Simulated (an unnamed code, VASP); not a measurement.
# Si (Silicon) in two plane-wave programs, part 2 of 2

One calculation is typed for both programs; each brings its own data sets and cutoff. How far apart do they land?

VASP 6.6.1 and the unnamed code.

So far: The starting structure; VASP: zone-centre phonons, PBE.

## (3) the unnamed code: zone-centre phonons, PBE

Level of this step: the unnamed code beside VASP: Kohn-Sham DFT, plane waves, PBE (unnamed code).

The unnamed code runs on its default PAW (the set named soft_2) files.

The same cell, functional and mesh now go to the unnamed code, which takes its cutoff from its data sets.

Input file input.yaml:

```yaml
crystal:
  lattice:
    - [0.0, 2.7342391359, 2.7342391359]
    - [2.7342391359, 0.0, 2.7342391359]
    - [2.7342391359, 2.7342391359, 0.0]
  atoms:
    - { symbol: Si, position: [0.75, 0.75, 0.75] }
    - { symbol: Si, position: [0.5, 0.5, 0.5] }
hamiltonian:
  xc: pbe
  pseudopotentials: { kind: paw }
kpoints:
  mp_grid: { grid: [10, 10, 10] }
scf:
  occupations: { method: fixed }
phonons:
  method: dfpt
  qpoints: [[0, 0, 0]]
  dielectric: true
  rigid_motions: translations
```

Started as:

```
$ dft run input.yaml --threads 4 --pin off --max-ram 9216MiB --backend cpu --events-out ev --progress --plain --runs-dir out
```

Numbers of over 12 decimals in the logs are rounded to 6 here.

The program printed:

```text
Engine: dft, aarch64-unknown-linux-gnu
Pseudopotentials: kind: paw
Pseudopotential: Si, paw, valence charge 4, recommended cutoff 420 eV (normal), Si.paw
Functional definition: PBE
  parameter kappa = 0.804
  parameter beta = 0.066725
  exchange = pbe_x(kappa = kappa, mu = beta*pi^2/3)
  correlation = pbe_c(beta = beta)
Crystal: 2 atoms, lattice volume = 40.883 Å³
Basis set: ecut = 420 eV, 821 PW (Γ), exchange–correlation on 64×64×64 points (8 copies of the dense FFT grid, shifted against one another)
Bands: 8, of which v1, the nominal top of the filled ones, is band 4 counted from 1 (3 counted from 0)
Symmetry: 48 space group operations
k-points: 171 of 1000 (irreducible under 4 space group operations, time reversal used)
Non-local potential: Si, projectors of the file, l = 0: 2, l = 1: 2, l = 2: 2
PAW form: soft (Blöchl's): semilocal exchange-correlation on the pseudo side does not see the compensation charge
PAW one-centre angular grid: Si, 110 points (default); XC on 64 Gauss nodes
Initial density: superposition of atomic densities (neutral atoms: chi_scale 0, normalization atom), corrected by the library's trained network
Initial wavefunctions: pseudopotential atomic-orbital guess
Functional: x = pbe(κ = 0.804, μ = 0.219515), c = pbe(β = 0.066725)
SCF iter   1: F=—  HF=-1271.619227 eV  |F-HF|=—  |Δ(HF+E_count)|=         —  Δρ=1.30e-3  dr2=4.51e-4  ethr=1.77e-3  ⟨swp⟩=4.2  Hψ=9826  notcnv=0  defer=316
preconditioner: auto → none  [insulator: Δε(μ)=0.613 eV  Ē_g=9.378 eV  n_scr=8 (ndim 8)  ℏωp=16.4 eV  f_vac=0.000  ε∞_Penn≈4.1]
SCF iter   2: F=—  HF=-1271.619567 eV  |F-HF|=—  |Δ(HF+E_count)|=   3.40e-4  Δρ=5.35e-4  dr2=6.78e-5  ethr=5.64e-6  ⟨swp⟩=2.1  Hψ=3653  notcnv=0  defer=330
SCF iter   3: F=—  HF=-1271.619614 eV  |F-HF|=—  |Δ(HF+E_count)|=   4.64e-5  Δρ=9.86e-5  dr2=2.52e-6  ethr=8.47e-7  ⟨swp⟩=2.0  Hψ=2052  notcnv=0  defer=314
SCF iter   4: F=—  HF=-1271.619614 eV  |F-HF|=—  |Δ(HF+E_count)|=   6.58e-7  Δρ=1.12e-5  dr2=3.26e-8  ethr=3.15e-8  ⟨swp⟩=2.0  Hψ=2052  notcnv=0  defer=95
SCF iter   5: F=—  HF=-1271.619616 eV  |F-HF|=—  |Δ(HF+E_count)|=   2.09e-6  Δρ=7.73e-7  dr2=1.14e-10  ethr=4.07e-10  ⟨swp⟩=2.4  Hψ=2030  notcnv=0  defer=29
SCF iter   6: F=-1271.619616 eV  HF=-1271.619616 eV  |F-HF|=6.82e-13  |Δ(HF+E_count)|=  2.24e-10  Δρ=9.52e-8  dr2=2.81e-12  ethr=1.25e-12  ⟨swp⟩=7.5  Hψ=8609  notcnv=0
SCF 1 converged in 6 iterations: F = -1271.619616 eV  dr2 = 2.81e-12
  greatest PAW one-centre occupation: 0.633 electrons in one spin orbital (limit 2), on the Si atom at site 1 (counted from 0), in its partial waves of l = 0
NSCF: frozen V_eff on 71 k-points
DFPT response loops at Γ: preconditioner auto → none (the input reference at scf.mixing.eps_inf says where Resta's filter doesn't serve); β = 0.50; Broyden in place of MSR1
── the response to a field inside a basis, on 10×10×10 k-points: an SCF that follows is theirs, and a resumed run solves both again ──
Bands: 5, of which v1, the nominal top of the filled ones, is band 4 counted from 1 (3 counted from 0)
k-points: 110 of 1000 (irreducible under 12 space group operations)
Initial density: handed on by an earlier stage of this run
Initial wavefunctions: pseudopotential atomic-orbital guess (no wavefunctions were taken with the density)
Eigensolver: Dense (110 Hₖ)
SCF iter   1: F=—  HF=-1271.619997 eV  |F-HF|=—  |Δ(HF+E_count)|=         —  Δρ=4.29e-5  dr2=4.02e-7  ethr=1.00e-1
preconditioner: auto → none  [insulator: Δε(μ)=0.769 eV  Ē_g=7.186 eV  n_scr=8 (ndim 8)  ℏωp=16.4 eV  f_vac=0.000  ε∞_Penn≈6.2]
SCF iter   2: F=-1271.619997 eV  HF=-1271.619997 eV  |F-HF|=1.47e-7  |Δ(HF+E_count)|=   4.06e-7  Δρ=2.06e-5  dr2=7.45e-8  ethr=5.03e-9
SCF 1 converged in 2 iterations: F = -1271.619997 eV  dr2 = 7.45e-8
  greatest PAW one-centre occupation: 0.633 electrons in one spin orbital (limit 2), on the Si atom at site 0 (counted from 0), in its partial waves of l = 0
DFPT response loops at Γ: mixed as the last ones told, above
WARN: field response: ε∞ stands inside a basis, on 10×10×10 points; the force constants stand on the 10×10×10 k-mesh, whose period is 12.69 times the interband length at k = (0.0000, 0.0000, 0.0000), direct gap 2.552 eV, under 14: take them and everything formed from them as unconverged, and compare with a denser kpoints.mp_grid
SCF converged after 6 iterations
Free energy (F): -1271.619616 eV
Harris-Foulkes:  -1271.619616 eV  (|F-HF|=6.82e-13)
Internal energy: -1271.619616 eV  (E = F + TS)
E sigma→0 (E₀):  -1271.619616 eV
Fermi energy:    6.012945 eV
--- Per-component energies (eV) ---
  E_band       = 8.071877
  E_kinetic    = 80.168534
  E_local      = -56.093818  (includes V_loc(G=0)·N_el)
  E_nonlocal   = 51.760303
  E_hartree    = 15.166498
  E_xc         = -110.134967
  E_vxc        = -93.170075  (∫ρ·V_xc dr)
  E_paw        = -1025.533149  (= ΣΔE_a)
  E_vpaw       = -4.926066  (= ΣTr[D̂ρ^β])
  E_aug_tail   = 0.000013  (compensation charges beyond the density's cutoff)
  E_ewald      = -226.953030
  E_smearing   = -0.000000  (= −TS)
  E_closure    = 0.000000  (closes the sum)
  Σ components = -1271.619616   (vs F -1271.619616, Δ=0.00e0)
--- Band table (eV; the first three rows and the last of 171) ---
  k-point 0: bands = ["-5.8066", "6.0129", "6.0129", "6.0129", "8.5652", "8.5652", "8.5652", "9.1394"]
  k-point 1: bands = ["-5.6780", "4.8693", "5.8187", "5.8187", "8.5308", "8.8512", "8.8512", "10.1113"]
  k-point 2: bands = ["-5.2985", "3.0285", "5.4443", "5.4443", "8.1607", "9.3534", "9.3534", "11.8866"]
  k-point 170: bands = ["-2.2182", "-1.0047", "1.9683", "2.8437", "9.6874", "9.9620", "11.3727", "11.7762"]
--- Phonons (Γ-DFPT): 1 representative perturbation + reference, on 171 of 1000 k-points (Σ response iterations 3) ---
  k mesh reduced under 4 symmetry operations, with k and −k counted as one. Each operation leaves every solved perturbation unchanged. A smaller set is not considered because the run solves the response to a homogeneous field
  ASR residual: 2.666e-6 → 0.000e0 eV/Å²; symmetrization residual: 1.776e-14 eV/Å²
  ASR residual per site (eV/Å²): 2.67e-6 2.67e-6
  Γ frequencies (cm⁻¹): 0.00 0.00 0.00 503.12 503.12 503.12
  ε∞ (high-frequency dielectric tensor):
       12.977507     0.000000     0.000000
        0.000000    12.977507     0.000000
        0.000000     0.000000    12.977507
  ε⁰ (static dielectric tensor: ions relaxed, cell fixed):
       12.977507     0.000000     0.000000
        0.000000    12.977507     0.000000
        0.000000     0.000000    12.977507
  ε⁰ − ε∞ (ionic part):
        0.000000     0.000000    -0.000000
        0.000000     0.000000    -0.000000
       -0.000000    -0.000000     0.000000
  softest optical mode at Γ: 503.12 cm⁻¹; the repairs (sum rule, projections) moved no ω² at Γ by more than (0.16 cm⁻¹)²
  Born effective charges Z* (e; rows j = field, columns β = displacement):
    site 0:
        -0.00000   -0.00000   -0.00000
        -0.00000   -0.00000    0.00000
         0.00000    0.00000    0.00000
    site 1:
         0.00000    0.00000    0.00000
         0.00000    0.00000   -0.00000
         0.00000   -0.00000   -0.00000
  Z* charge neutrality: 8.551e-6 e pre-enforcement
  solved inside a basis spanned on kpoints, on 10×10×10 k-points, its susceptibility summed on 14×14×14: ε∞ is read to err by 3.8e-2, Z* by 4.0e-3 e (field_mesh: kpoints solves on kpoints)
  optical modes at Γ without the LO–TO term, one row a degenerate level:
      ω (cm⁻¹)  modes    IR ((D/Å)²/amu)
        503.12      3             0.0000
  optical modes at Γ + LO–TO along q̂ = [1.0000, 0.0000, 0.0000]:
      ω (cm⁻¹)  modes    IR ((D/Å)²/amu)
        503.12      3             0.0000
  optical modes at Γ + LO–TO along q̂ = [0.0000, 1.0000, 0.0000]:
      ω (cm⁻¹)  modes    IR ((D/Å)²/amu)
        503.12      3             0.0000
  optical modes at Γ + LO–TO along q̂ = [0.0000, 0.0000, 1.0000]:
      ω (cm⁻¹)  modes    IR ((D/Å)²/amu)
        503.12      3             0.0000
--- Phonons (arbitrary-q DFPT): 1 explicit q-point ---
  q = [0, 0, 0] (of the zone-centre solve; hermiticity 5.44e-16, symmetrization 1.63e-15): -0.00 -0.00 -0.00 503.12 503.12 503.12
  sum rule: each row above includes the acoustic sum rule's correction from the zone centre's row sums; it moved no ω² by more than (0.16 cm⁻¹)²
```

Run time: 9 s. Hardware: 4 threads of Arm Neoverse V1, shared host; peak memory 0.5 GiB.

## (4) Side by side

Known differences besides the PAW data sets themselves: the cutoff is 420 eV in the unnamed code and 450 eV in VASP; VASP leaves aspherical gradient terms in its spheres out (LASPH is not set), the unnamed code keeps them. Total energies have different zeros and are not compared.

The two programs side by side:

| quantity | unnamed code | VASP | difference |
| --- | --- | --- | --- |
| ε∞ xx | 12.98 | 12.86 | +0.91 % |
| ε∞ yy | 12.98 | 12.86 | +0.91 % |
| ε∞ zz | 12.98 | 12.86 | +0.91 % |
| Born charge of Si1 (mean of the diagonal) (e) | 0.00 | 0.00 | 0.00 |
| mode 4 to 6 (cm⁻¹) | 503.1 | 502.7 | +0.09 % |

## (5) VASP: zone-centre phonons, RPBE

Second derivatives magnify differences that forces hide, and they need a tight electronic threshold. The cell compared in this pair holds 41.53 Å³, against 40.88 Å³ for the pair before.

Input file INCAR:

```
SYSTEM = Si
PREC = Accurate
ENCUT = 450
EDIFF = 1E-08
NELM = 100
ISMEAR = 0
SIGMA = 0.03
LREAL = .FALSE.
ALGO = Normal
GGA = RP
NBANDS = 10
LORBIT = 11
LWAVE = .FALSE.
LCHARG = .FALSE.
KPAR = 8
IBRION = 8
LEPSILON = .TRUE.
LPEAD = .TRUE.
ISIF = 2
```

Input file POSCAR:

```
Si
1.0
    0.0000000000      2.7486190009      2.7486190009
    2.7486190009      0.0000000000      2.7486190009
    2.7486190009      2.7486190009      0.0000000000
Si
2
Direct
    0.7500000000      0.7500000000      0.7500000000
    0.5000000000      0.5000000000      0.5000000000
```

Input file KPOINTS:

```
Automatic mesh
0
Gamma
10 10 10
0 0 0
```

Potentials, in the order of the species: Si (PBE family, release 64).

Started as:

```
$ mpirun -np 8 vasp_std
```

The program printed:

```text
[banner, memory and clock lines left out]
running    8 mpi-ranks, on    1 nodes
[...]
[... a notice as in an earlier step ...]

|                                                                             |
|               ----> ADVICE to this user running VASP <----                  |
|                                                                             |
|     You enforced a specific xc type in the INCAR file but a different       |
|     [... a line on the potential file left out ...]
|     I HOPE YOU KNOW WHAT YOU ARE DOING!                                     |
|                                                                             |

 LDA part: xc-table for (Slater+PW92), standard interpolation
 POSCAR, INCAR and KPOINTS ok, starting setup
[...]
entering main loop
       N       E                     dE             d eps       ncg     rms          rms(c)
DAV:   1     0.693940379189E+01    0.69394E+01   -0.30886E+03   948   0.578E+02
DAV:   2    -0.998015373118E+01   -0.16920E+02   -0.16176E+02  1316   0.821E+01
[...]
RMM:  12    -0.146841692890E+01   -0.71971E-06    0.41005E-08  2778   0.681E-05    0.218E-06
 change of polarisation eV/A/(eV/A) component  3 :     0.195     0.839     2.680
 dielectric tensor                  component  3 :     0.848     3.653    12.677
 Linear response DOF=           1
 Linear response progress:
  Degree of freedom:   1/  1
       N       E                     dE             d eps       ncg     rms          rms(c)
RMM:   1    -0.192008631286E-01   -0.19201E-01    0.13362E-02  7692   0.847E-01
RMM:   2    -0.170942864812E-01    0.21066E-02   -0.45485E-04  5299   0.174E-01    0.932E-02
RMM:   3    -0.171092208713E-01   -0.14934E-04   -0.57380E-06  5530   0.361E-02    0.553E-02
RMM:   4    -0.172492701354E-01   -0.14005E-03   -0.80990E-05  5419   0.362E-02    0.683E-03
[...]
RMM:   9    -0.172135789543E-01    0.10484E-06    0.41412E-08  5627   0.175E-04    0.713E-06
RMM:  10    -0.172135919749E-01   -0.13021E-07    0.51030E-08  6190   0.281E-05    0.772E-06
RMM:  11    -0.172135895163E-01    0.24587E-08    0.33629E-08  5818   0.255E-05    0.883E-07
 first order change of Fermi-energy   0.11698E-03
 force on displaced ion       1 direction 1 : -12.847  -0.000  -0.000
 Born effective charge ion    1 direction 1 :  -0.002   0.000   0.000
 Born effective charges drift removed
 Linear response finished
```

OUTCAR, selected parts (step 5):

```text
  Total        0.0013577      0.0013577      0.0013577     -0.0000000      0.0000000      0.0000000
  in kB        0.0523773      0.0523773      0.0523773     -0.0000000      0.0000000      0.0000000
  external PRESSURE =       0.0523773 kB  Pullay stress =       0.0000000 kB

 POSITION                                       TOTAL-FORCE (eV/Angst)
 -----------------------------------------------------------------------------------
      4.12293      4.12293      4.12293         0.000000      0.000000      0.000000
      2.74862      2.74862      2.74862        -0.000000     -0.000000     -0.000000
 -----------------------------------------------------------------------------------
    total drift:                                0.000000      0.000000     -0.000000

 MACROSCOPIC STATIC DIELECTRIC TENSOR (including local field effects in DFT)
 ------------------------------------------------------
          12.675069     0.000000     0.000000
           0.000000    12.675069     0.000000
           0.000000     0.000000    12.675069
 ------------------------------------------------------

 MACROSCOPIC STATIC DIELECTRIC TENSOR IONIC CONTRIBUTION
 ------------------------------------------------------
           0.000000     0.000000     0.000000
           0.000000     0.000000     0.000000
           0.000000     0.000000     0.000000
 ------------------------------------------------------

[... 1 part as in an earlier step ...]

[... 1 further part left out ...]
```

## (6) the unnamed code: zone-centre phonons, RPBE

The same cell, functional and mesh now go to the unnamed code, which takes its cutoff from its data sets.

input.yaml, the sections that differ from step 3:

```yaml
crystal:
  lattice:
    - [0.0, 2.7486190009, 2.7486190009]
    - [2.7486190009, 0.0, 2.7486190009]
    - [2.7486190009, 2.7486190009, 0.0]
  atoms:
    - { symbol: Si, position: [0.75, 0.75, 0.75] }
    - { symbol: Si, position: [0.5, 0.5, 0.5] }
hamiltonian:
  xc: rpbe
  pseudopotentials: { kind: paw }
# kpoints, scf, phonons: as in step 3
```

Started as:

```
$ dft run input.yaml --threads 4 --pin off --max-ram 9216MiB --backend cpu --events-out ev --progress --plain --runs-dir out
```

The program printed:

```text
[...]
Crystal: 2 atoms, lattice volume = 41.531 Å³
Basis set: ecut = 420 eV, 869 PW (Γ), exchange–correlation on 64×64×64 points (8 copies of the dense FFT grid, shifted against one another)
Bands: 8, of which v1, the nominal top of the filled ones, is band 4 counted from 1 (3 counted from 0)
Symmetry: 48 space group operations
k-points: 171 of 1000 (irreducible under 4 space group operations, time reversal used)
[...]
optical modes at Γ + LO–TO along q̂ = [1.0000, 0.0000, 0.0000]:
      ω (cm⁻¹)  modes    IR ((D/Å)²/amu)
        499.51      3             0.0000
  optical modes at Γ + LO–TO along q̂ = [0.0000, 1.0000, 0.0000]:
      ω (cm⁻¹)  modes    IR ((D/Å)²/amu)
        499.51      3             0.0000
  optical modes at Γ + LO–TO along q̂ = [0.0000, 0.0000, 1.0000]:
      ω (cm⁻¹)  modes    IR ((D/Å)²/amu)
        499.51      3             0.0000
--- Phonons (arbitrary-q DFPT): 1 explicit q-point ---
[...]
[key lines of the parts left out:]
SCF converged after 6 iterations
Free energy (F): -1277.807458 eV
Fermi energy:    5.931935 eV
```

The job ended after 9.2 s (4 threads; peak memory 0.51 GiB; 35 s of CPU time).

## (7) Comparison

What differs besides the data sets and the points named for the pairs above, as far as they apply: the unnamed code makes its cores anew for this functional, VASP keeps those of its PBE data sets. Total energies have different zeros and are not compared.

Both answers:

| quantity | unnamed code | VASP | difference |
| --- | --- | --- | --- |
| ε∞ xx | 12.76 | 12.68 | +0.69 % |
| ε∞ yy | 12.76 | 12.68 | +0.69 % |
| ε∞ zz | 12.76 | 12.68 | +0.69 % |
| Born charge of Si1 (mean of the diagonal) (e) | 0.00 | 0.00 | 0.00 |
| mode 4 to 6 (cm⁻¹) | 499.5 | 498.8 | +0.15 % |

## (8) Outcome

```
difference in mode 4 to 6 (zone-centre phonons, PBE)  : 0.093 %
difference in ε∞ xx (zone-centre phonons, PBE)        : +0.9 %
difference in mode 4 to 6 (zone-centre phonons, RPBE) : 0.15 %
difference in ε∞ xx (zone-centre phonons, RPBE)       : +0.7 %
```

The difference in mode 4 to 6 is 0.15 % (zone-centre phonons, RPBE), within the 3 % picked in this series as the mark of a large difference. Among the rows given in per cent, the largest difference of the zone-centre phonons, PBE pair is in ε∞ xx, +0.9 %; the dielectric tensor converges slowly with the mesh, which the unnamed code refines and VASP takes as typed. Among the rows given in per cent, the largest difference of the zone-centre phonons, RPBE pair is in ε∞ xx, +0.7 %; the dielectric tensor converges slowly with the mesh, which the unnamed code refines and VASP takes as typed. Differences of this kind measure data sets and numerical settings, not the functional's error against experiment.

[Lines on the potential files, build, host, timing and source positions are cut from VASP's logs without a mark.]

[Logs are printed without paths, hosts, clocks, repeated set-up lines and the standing remarks that a program may print on its own settings, such as how far it seeks lower states.]

[Hosts, paths, dates, database ids (printed as entryN), source tags and the programs' standing remarks are cut or masked in the printed files.]
